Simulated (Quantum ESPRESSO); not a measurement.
# Ni2H: which magnetic order is lowest

Does Ni2H prefer parallel or opposed moments, or none?

Program: Quantum ESPRESSO 7.5. Level of theory: PBE; plane waves with GBRV 1.5 PBE potentials, no spin-orbit coupling. Results are calculated unless marked as measured.

### 1. The starting structure

Symmetry: P3m1, No. 156, trigonal system. The conventional cell has a = 2.660 Å, b = 2.660 Å, c = 4.330 Å, α = 90.00°, β = 90.00°, γ = 120.00°. Ni has 3 H at 1.82 Å nearest. Nearest to Ni lie 3 H at 1.82 Å. H has 6 Ni at 1.82 Å nearest. Farther neighbours are not listed.

The cell comes from the Crystallography Open Database.

### 2. Start 1: ferro ++

The signs are those of the starting moments on the seeded atoms, the atoms that are given a moment.

The input, pw.in:

```
&CONTROL
  calculation = 'scf'
  prefix = 'pwscf'
  outdir = './tmp'
  pseudo_dir = './pseudo'
  disk_io = 'nowf'
/
&SYSTEM
  ibrav = 0
  celldm(1) = 8
  nat = 3
  ntyp = 2
  ecutwfc = 40
  ecutrho = 280
  nbnd = 27
  occupations = 'smearing'
  smearing = 'fd'
  degauss = 0.00367493
  nspin = 2
  starting_magnetization(1) = 0.0556
  starting_magnetization(2) = 0
/
&ELECTRONS
  conv_thr = 6d-09
  electron_maxstep = 150
  mixing_beta = 0.3
/
ATOMIC_SPECIES
Ni     58.6934 ni_pbe_v1.4.uspp.F.UPF
H       1.0080 h_pbe_v1.4.uspp.F.UPF
CELL_PARAMETERS alat
   0.6283341845827    0.0000000000000    0.0000000000000
  -0.3141670922796    0.5441533659086    0.0000000000000
   0.0000000000000    0.0000000000000    1.0228142649537
ATOMIC_POSITIONS crystal
Ni      0.6666666667    0.3333333333    0.8030000000
Ni      0.3333333333    0.6666666667    0.2540000000
H       0.0000000000    0.0000000000    0.0270000000
K_POINTS automatic
12 12 6 0 0 0
```

On the command line:

```
> OMP_NUM_THREADS=1 mpirun -n 2 pw.x -nk 2 -in pw.in > pw.out
```

The program printed:

```text
Program PWSCF v.7.5 starts

     Message from routine setup:
     using ibrav=0 with symmetry is DISCOURAGED, use correct ibrav instead

     K-points division:     npool     =       2
     Subspace diagonalization in iterative solution of the eigenvalue problem:

     G-vector sticks info
     --------------------
     sticks:   dense  smooth     PW     G-vecs:    dense   smooth      PW
     Sum         499     283     91                14269     6111    1129

     Using Slab Decomposition

     bravais-lattice index     =            0
     lattice parameter (alat)  =       8.0000  a.u.
     unit-cell volume          =     179.0518 (a.u.)^3
     number of atoms/cell      =            3
     number of atomic types    =            2
     number of electrons       =        37.00
     number of Kohn-Sham states=           27
     kinetic-energy cutoff     =      40.0000  Ry
     charge density cutoff     =     280.0000  Ry
     scf convergence threshold =      6.0E-09
     mixing beta               =       0.3000
     number of iterations used =            8  plain     mixing
     Exchange-correlation=  SLA  PW   PBX  PBC
                           (   1   4   3   4   0   0   0)

     celldm(1)=   8.000000  celldm(2)=   0.000000  celldm(3)=   0.000000
     celldm(4)=   0.000000  celldm(5)=   0.000000  celldm(6)=   0.000000

     crystal axes: (cart. coord. in units of alat)
               a(1) = (   0.628334   0.000000   0.000000 )
               a(2) = (  -0.314167   0.544153   0.000000 )
               a(3) = (   0.000000   0.000000   1.022814 )

     reciprocal axes: (cart. coord. in units 2 pi/alat)
               b(1) = (  1.591510  0.918859 -0.000000 )
               b(2) = (  0.000000  1.837717  0.000000 )
               b(3) = (  0.000000 -0.000000  0.977695 )

     PseudoPot. # 1 for Ni read from file:
     ni_pbe_v1.4.uspp.F.UPF
     Pseudo is Ultrasoft + core correction, Zval = 18.0
     Generated by new atomic code, or converted to UPF format
     Using radial grid of  865 points,  6 beta functions with:
                l(1) =   0
                l(2) =   0
                l(3) =   1
                l(4) =   1
                l(5) =   2
                l(6) =   2
     Q(r) pseudized with 10 coefficients,  rinner =    0.980   0.980   0.980
                                                       0.980   0.980

     PseudoPot. # 2 for H  read from file:
     h_pbe_v1.4.uspp.F.UPF
     Pseudo is Ultrasoft, Zval =  1.0
     Generated by new atomic code, or converted to UPF format
     Using radial grid of  615 points,  2 beta functions with:
                l(1) =   0
                l(2) =   0
     Q(r) pseudized with  8 coefficients,  rinner =    0.700

     atomic species   valence    mass     pseudopotential
     Ni               18.00    58.69340     Ni( 1.00)
     H                 1.00     1.00800     H ( 1.00)

     Starting magnetic structure
     atomic species   magnetization
     Ni              0.056
     H               0.000

      6 Sym. Ops. (no inversion) found

   Cartesian axes

     site n.     atom                  positions (alat units)
         1        Ni     tau(   1) = (   0.3141671   0.1813845   0.8213199  )
         2        Ni     tau(   2) = (  -0.0000000   0.3627689   0.2597948  )
         3        H      tau(   3) = (   0.0000000   0.0000000   0.0276160  )

     number of k points=   100  Fermi-Dirac smearing, width (Ry)=  0.0037

     Number of k-points >= 100: set verbosity='high' to print them.

     Dense  grid:    14269 G-vectors     FFT dimensions: (  27,  27,  45)

     Smooth grid:     6111 G-vectors     FFT dimensions: (  24,  24,  36)

     Check: negative core charge=   -0.000018
     Generating pointlists ...
     new r_m :   0.1770 (alat units)  1.4159 (a.u.) for type    1
     new r_m :   0.1770 (alat units)  1.4159 (a.u.) for type    2

     Initial potential from superposition of free atoms

     starting charge      33.0000, renormalised to      37.0000
     Starting wfcs are   27 randomized atomic wfcs

     Self-consistent Calculation

     iteration #  1     ecut=    40.00 Ry     beta= 0.30
     Davidson diagonalization with overlap
     ethr =  1.00E-02,  avg # of iterations =  4.8

     total energy              =    -670.29483572 Ry
     estimated scf accuracy    <      75.87487148 Ry

     total magnetization       =     0.27 Bohr mag/cell
     absolute magnetization    =     0.34 Bohr mag/cell

     iteration #  2     ecut=    40.00 Ry     beta= 0.30
     Davidson diagonalization with overlap
     ethr =  1.00E-02,  avg # of iterations =  3.0

     total energy              =    -686.35546845 Ry
     estimated scf accuracy    <       8.16065921 Ry

     total magnetization       =     0.08 Bohr mag/cell
     absolute magnetization    =     0.20 Bohr mag/cell

     iteration #  3     ecut=    40.00 Ry     beta= 0.30
     Davidson diagonalization with overlap
     ethr =  1.00E-02,  avg # of iterations =  2.0

     total energy              =    -687.68307635 Ry
     estimated scf accuracy    <       0.09252527 Ry

     total magnetization       =     0.92 Bohr mag/cell
     absolute magnetization    =     1.05 Bohr mag/cell

     [... further iterations left out ...]

     iteration # 12     ecut=    40.00 Ry     beta= 0.30
     Davidson diagonalization with overlap
     ethr =  3.13E-09,  avg # of iterations =  1.8

     total energy              =    -687.69575428 Ry
     estimated scf accuracy    <       0.00000051 Ry

     total magnetization       =     0.57 Bohr mag/cell
     absolute magnetization    =     0.66 Bohr mag/cell

     iteration # 13     ecut=    40.00 Ry     beta= 0.30
     Davidson diagonalization with overlap
     ethr =  1.38E-09,  avg # of iterations =  1.6

     total energy              =    -687.69575448 Ry
     estimated scf accuracy    <       0.00000013 Ry

     total magnetization       =     0.57 Bohr mag/cell
     absolute magnetization    =     0.65 Bohr mag/cell

     iteration # 14     ecut=    40.00 Ry     beta= 0.30
     Davidson diagonalization with overlap
     ethr =  3.53E-10,  avg # of iterations =  2.0

     total energy              =    -687.69575454 Ry
     estimated scf accuracy    <       0.00000009 Ry

     total magnetization       =     0.57 Bohr mag/cell
     absolute magnetization    =     0.65 Bohr mag/cell

     iteration # 15     ecut=    40.00 Ry     beta= 0.30
     Davidson diagonalization with overlap
     ethr =  2.53E-10,  avg # of iterations =  1.0

     Magnetic moment per site  (integrated on atomic sphere of radius R)
     atom   1 (R=0.177)  charge= 15.0290  magn=  0.2855
     atom   2 (R=0.177)  charge= 15.0308  magn=  0.2966
     atom   3 (R=0.177)  charge=  1.1261  magn= -0.0064

     End of self-consistent calculation

     Number of k-points >= 100: set verbosity='high' to print the bands.

     the Fermi energy is    14.6599 ev

!    total energy              =    -687.69575455 Ry
     estimated scf accuracy    <          4.6E-09 Ry
     smearing contrib. (-TS)   =      -0.00289786 Ry
     internal energy E=F+TS    =    -687.69285669 Ry

     The total energy is F=E-TS. E is the sum of the following terms:
     one-electron contribution =    -433.05960130 Ry
     hartree contribution      =     236.69216883 Ry
     xc contribution           =     -71.84892083 Ry
     ewald contribution        =    -419.47650338 Ry

     total magnetization       =     0.57 Bohr mag/cell
     absolute magnetization    =     0.65 Bohr mag/cell

     convergence has been achieved in  15 iterations

=------------------------------------------------------------------------------=
   JOB DONE.
=------------------------------------------------------------------------------=
```

Run time: 54 s. Hardware: 2 MPI ranks of Arm Neoverse V1, shared host; peak memory 0.21 GiB.

Spin moment in the atom's sphere by atom:

```tsv
atom	spin moment in the atom's sphere (μB)
Ni1	0.285
Ni2	0.297
H3	-0.006
```

This step gave:

| Property | Result |
| --- | --- |
| smearing term TS | 0.03943 eV |
| magnetization | 0.565 μB |
| absolute magnetization | 0.653 μB |
| final state | ferromagnetic |

Spin density in the ac plane at fractional y = 0.000, with atoms of H within 0.2 Å of it.

Values in units of 1e-2 e/Å³, 22 rows by 14 columns, each cell a mean:
```
-0.4 -0.3 -0.3 -0.3 -0.2 -0.2 -0.1 -0.1 -0.2 -0.2 -0.2 -0.3 -0.3 -0.4
-0.3 -0.3 -0.2 -0.2  0.0  0.2  0.5  0.6  0.4  0.1 -0.1 -0.2 -0.2 -0.3
-0.3 -0.2 -0.2 -0.1  0.2  0.7  1.4  1.6  1.1  0.4  0.0 -0.2 -0.2 -0.3
-0.3 -0.3 -0.2  0.0  0.4  1.0  1.8  2.0  1.4  0.7  0.1 -0.1 -0.2 -0.3
-0.3 -0.3 -0.2  0.0  0.4  1.0  1.4  1.5  1.2  0.7  0.2 -0.1 -0.2 -0.3
-0.3 -0.3 -0.2  0.0  0.4  0.7  0.8  0.8  0.8  0.5  0.2 -0.1 -0.2 -0.3
-0.3 -0.3 -0.2  0.0  0.2  0.3  0.4  0.4  0.4  0.3  0.1 -0.1 -0.2 -0.3
-0.3 -0.3 -0.2 -0.1  0.0  0.1  0.1  0.1  0.1  0.0 -0.1 -0.2 -0.3 -0.3
-0.3 -0.3 -0.3 -0.2 -0.2 -0.2 -0.2 -0.2 -0.2 -0.2 -0.2 -0.2 -0.3 -0.3
-0.3 -0.3 -0.3 -0.3 -0.3 -0.3 -0.3 -0.3 -0.3 -0.3 -0.3 -0.3 -0.3 -0.3
-0.3 -0.3 -0.3 -0.3 -0.3 -0.3 -0.3 -0.3 -0.3 -0.3 -0.3 -0.3 -0.3 -0.3
-0.3 -0.3 -0.3 -0.2 -0.2 -0.2 -0.2 -0.2 -0.2 -0.2 -0.2 -0.3 -0.3 -0.3
-0.3 -0.3 -0.2 -0.2 -0.1  0.0  0.0  0.0  0.0  0.0 -0.1 -0.2 -0.3 -0.3
-0.3 -0.3 -0.2 -0.1  0.1  0.3  0.3  0.3  0.3  0.2  0.0 -0.1 -0.3 -0.3
-0.3 -0.3 -0.2  0.0  0.3  0.6  0.7  0.7  0.7  0.5  0.2 -0.1 -0.2 -0.3
-0.3 -0.3 -0.2  0.1  0.4  1.0  1.3  1.4  1.2  0.7  0.2 -0.1 -0.3 -0.3
-0.3 -0.3 -0.2  0.0  0.4  1.1  1.8  2.0  1.5  0.8  0.2 -0.1 -0.3 -0.3
-0.3 -0.3 -0.2 -0.1  0.3  0.9  1.6  1.8  1.3  0.5  0.1 -0.2 -0.2 -0.3
-0.3 -0.3 -0.2 -0.2  0.0  0.4  0.8  0.9  0.6  0.2 -0.1 -0.2 -0.3 -0.3
-0.3 -0.3 -0.3 -0.2 -0.2 -0.1  0.0  0.0  0.0 -0.1 -0.2 -0.3 -0.3 -0.3
-0.5 -0.4 -0.3 -0.3 -0.3 -0.4 -0.4 -0.4 -0.4 -0.3 -0.3 -0.3 -0.3 -0.5
-0.6 -0.4 -0.3 -0.3 -0.3 -0.4 -0.4 -0.4 -0.4 -0.4 -0.3 -0.3 -0.4 -0.5
```
Columns run along a (2.7 Å), rows up along c (4.3 Å). Atoms in or near the plane, at fractional coordinates: H at (0.00, 0.03).

Valence density in the ac plane at fractional y = 0.000, with atoms of H within 0.2 Å of it. It is the smooth field of the valence electrons, not physical close to the nuclei.

Ten even steps from '0' (0.1 e/Å³) to '9' (1.6 e/Å³), each cell a mean:
```
54211111111235
22211222221122
11112344321111
11112455432111
00112456431100
00011344321000
00001122211000
00000111100000
00000000000000
00000000000000
00000000000000
00000000000000
00000011100000
00001122210000
00011234321000
00012355431100
00112456532110
11112344421111
22111233221112
43211122111224
85321111111247
96321111111248
```
Columns run along a (2.7 Å), rows up along c (4.3 Å). Atoms in or near the plane, at fractional coordinates: H at (0.00, 0.03).

### 3. Start 2: antiferro +−

Changes to pw.in since step 2:

```diff
@@ -11,6 +11,6 @@
   nat = 3
-  ntyp = 2
+  ntyp = 3
   ecutwfc = 40
   ecutrho = 280
-  nbnd = 27
+  nbnd = 26
   occupations = 'smearing'
@@ -20,3 +20,4 @@
   starting_magnetization(1) = 0.0556
-  starting_magnetization(2) = 0
+  starting_magnetization(2) = -0.0556
+  starting_magnetization(3) = 0
 /
@@ -28,3 +29,4 @@
 ATOMIC_SPECIES
-Ni     58.6934 ni_pbe_v1.4.uspp.F.UPF
+Ni1    58.6934 ni_pbe_v1.4.uspp.F.UPF
+Ni2    58.6934 ni_pbe_v1.4.uspp.F.UPF
 H       1.0080 h_pbe_v1.4.uspp.F.UPF
@@ -35,4 +37,4 @@
 ATOMIC_POSITIONS crystal
-Ni      0.6666666667    0.3333333333    0.8030000000
-Ni      0.3333333333    0.6666666667    0.2540000000
+Ni1     0.6666666667    0.3333333333    0.8030000000
+Ni2     0.3333333333    0.6666666667    0.2540000000
 H       0.0000000000    0.0000000000    0.0270000000
```

The program printed:

```text
[banner, memory and clock lines left out]
Program PWSCF v.7.5 starts

     Message from routine setup:
     using ibrav=0 with symmetry is DISCOURAGED, use correct ibrav instead

     bravais-lattice index     =            0
     lattice parameter (alat)  =       8.0000  a.u.
     unit-cell volume          =     179.0518 (a.u.)^3
     number of atoms/cell      =            3
     number of atomic types    =            3
     number of electrons       =        37.00
     number of Kohn-Sham states=           26
     kinetic-energy cutoff     =      40.0000  Ry
     charge density cutoff     =     280.0000  Ry
     scf convergence threshold =      6.0E-09
     mixing beta               =       0.3000
     number of iterations used =            8  plain     mixing
     Exchange-correlation=  SLA  PW   PBX  PBC
                           (   1   4   3   4   0   0   0)

     celldm(1)=   8.000000  celldm(2)=   0.000000  celldm(3)=   0.000000
     celldm(4)=   0.000000  celldm(5)=   0.000000  celldm(6)=   0.000000

     crystal axes: (cart. coord. in units of alat)
               a(1) = (   0.628334   0.000000   0.000000 )
               a(2) = (  -0.314167   0.544153   0.000000 )
               a(3) = (   0.000000   0.000000   1.022814 )

     reciprocal axes: (cart. coord. in units 2 pi/alat)
               b(1) = (  1.591510  0.918859 -0.000000 )
               b(2) = (  0.000000  1.837717  0.000000 )
               b(3) = (  0.000000 -0.000000  0.977695 )

     PseudoPot. # 1 for Ni read from file:
     ni_pbe_v1.4.uspp.F.UPF
     Pseudo is Ultrasoft + core correction, Zval = 18.0

     PseudoPot. # 2 for Ni read from file:
     ni_pbe_v1.4.uspp.F.UPF
     Pseudo is Ultrasoft + core correction, Zval = 18.0

     PseudoPot. # 3 for H  read from file:
     h_pbe_v1.4.uspp.F.UPF
     Pseudo is Ultrasoft, Zval =  1.0

     atomic species   valence    mass     pseudopotential
     Ni1              18.00    58.69340     Ni( 1.00)
     Ni2              18.00    58.69340     Ni( 1.00)
     H                 1.00     1.00800     H ( 1.00)

     Starting magnetic structure
     atomic species   magnetization
     Ni1             0.056
     Ni2            -0.056
     H               0.000

      6 Sym. Ops. (no inversion) found

   Cartesian axes

     site n.     atom                  positions (alat units)
         1        Ni1    tau(   1) = (   0.3141671   0.1813845   0.8213199  )
         2        Ni2    tau(   2) = (  -0.0000000   0.3627689   0.2597948  )
         3        H      tau(   3) = (   0.0000000   0.0000000   0.0276160  )

     number of k points=   100  Fermi-Dirac smearing, width (Ry)=  0.0037

     Number of k-points >= 100: set verbosity='high' to print them.

     Dense  grid:    14269 G-vectors     FFT dimensions: (  27,  27,  45)

     Smooth grid:     6111 G-vectors     FFT dimensions: (  24,  24,  36)

     Check: negative core charge=   -0.000018
     Generating pointlists ...
     new r_m :   0.1770 (alat units)  1.4159 (a.u.) for type    1
     new r_m :   0.1777 (alat units)  1.4213 (a.u.) for type    2
     new r_m :   0.1770 (alat units)  1.4159 (a.u.) for type    3

     Initial potential from superposition of free atoms

     starting charge      33.0000, renormalised to      37.0000
     Starting wfcs are   27 randomized atomic wfcs

     Self-consistent Calculation

     iteration #  1     ecut=    40.00 Ry     beta= 0.30
     Davidson diagonalization with overlap
     ethr =  1.00E-02,  avg # of iterations =  4.6

     total energy              =    -670.30559789 Ry
     estimated scf accuracy    <      75.84278386 Ry

     total magnetization       =    -0.00 Bohr mag/cell
     absolute magnetization    =     0.49 Bohr mag/cell

     iteration #  2     ecut=    40.00 Ry     beta= 0.30
     Davidson diagonalization with overlap
     ethr =  1.00E-02,  avg # of iterations =  3.0

     total energy              =    -686.35686847 Ry
     estimated scf accuracy    <       8.14535010 Ry

     total magnetization       =    -0.00 Bohr mag/cell
     absolute magnetization    =     0.20 Bohr mag/cell

     [... further iterations left out ...]

     iteration # 21     ecut=    40.00 Ry     beta= 0.30
     Davidson diagonalization with overlap
     ethr =  1.73E-10,  avg # of iterations =  2.0

     total energy              =    -687.69494898 Ry
     estimated scf accuracy    <       0.00000003 Ry

     total magnetization       =     0.00 Bohr mag/cell
     absolute magnetization    =     0.00 Bohr mag/cell

     iteration # 22     ecut=    40.00 Ry     beta= 0.30
     Davidson diagonalization with overlap
     ethr =  7.11E-11,  avg # of iterations =  1.1

     Magnetic moment per site  (integrated on atomic sphere of radius R)
     atom   1 (R=0.177)  charge= 15.0307  magn= -0.0003
     atom   2 (R=0.178)  charge= 15.0547  magn=  0.0001
     atom   3 (R=0.177)  charge=  1.1251  magn=  0.0000

     End of self-consistent calculation

     Number of k-points >= 100: set verbosity='high' to print the bands.

     the Fermi energy is    14.5787 ev

!    total energy              =    -687.69494902 Ry
     estimated scf accuracy    <          5.8E-09 Ry
     smearing contrib. (-TS)   =      -0.00318033 Ry
     internal energy E=F+TS    =    -687.69176868 Ry

     The total energy is F=E-TS. E is the sum of the following terms:
     one-electron contribution =    -433.10023551 Ry
     hartree contribution      =     236.73315212 Ry
     xc contribution           =     -71.84818191 Ry
     ewald contribution        =    -419.47650338 Ry

     total magnetization       =    -0.00 Bohr mag/cell
     absolute magnetization    =     0.00 Bohr mag/cell

     convergence has been achieved in  22 iterations
```

Run time: 74 s. Hardware: 2 MPI ranks; peak memory 0.21 GiB.

Spin moment in the atom's sphere by atom:

```tsv
atom	spin moment in the atom's sphere (μB)
Ni1	-0.0003
Ni2	0.0001
H3	0.0000
```

Numbers from this step:

```
smearing term TS       : 0.04327 eV
magnetization          : 0 μB
absolute magnetization : 0 μB
final state            : non-magnetic
```

Valence density in the ac plane at fractional y = 0.000, with atoms of H within 0.2 Å of it. It is the smooth field of the valence electrons, not physical close to the nuclei.

Ten even steps from '_' (0.1 e/Å³) to '@' (1.6 e/Å³), each cell a mean:
```
++==::................::--++
::::::....::::::::::....::::
........::--====--::........
........::==++**==--::......
____....::==++**==--....____
______....--====--::..______
________....::::::....______
__________........__________
____________________________
____________________________
____________________________
____________________________
____________......__________
________....::::::..________
______....::--==--::..______
______..::--++++==--....____
____....::==++**++--::....__
........::--======::........
::::......::----::::......::
==--::......::::......::::==
%%++--::..............::==##
@@**--::..............::==%%
```
Columns run along a (2.7 Å), rows up along c (4.3 Å). Atoms in or near the plane, at fractional coordinates: H at (0.00, 0.03).

(Part 1 of 2 ends here.)

[Logs and program files are shortened in this print: banners, set-up blocks, solver, clock and traceback lines can be left out without a mark of their own.]

[Logs are printed without paths, hosts, clocks, repeated set-up lines and the standing remarks that a program may print on its own settings, such as how far it seeks lower states.]

[Hosts, paths, dates, database ids (printed as entryN), source tags and the programs' standing remarks are cut or masked in the printed files.]

[Where a cell is said to come from a database of computed structures, the database is the Materials Project.]
